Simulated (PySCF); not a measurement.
GeHF2Br, SMILES [F][GeH]([Br])[F]. Coordinates come from a PBE-D3(BJ)/def2-SVP optimisation. The structure was generated by enumeration, and PubChem lists no compound with its InChIKey, so it may never have been made.

Question: Give the equilibrium geometry at PBE-D3(BJ)/def2-SVP (PySCF confirms it by a frequency run) as a Z-matrix, and its point group. (An estimate is asked for; the answer gives what the named calculation found.)

Answer: point group Cs.
```
Ge
F 1 1.7411
F 1 1.7411 2 105.03
H 1 1.5388 2 109.90 3 118.16
Br 1 2.2887 4 114.23 2 -122.44
```
Charge 0, spin multiplicity 1.
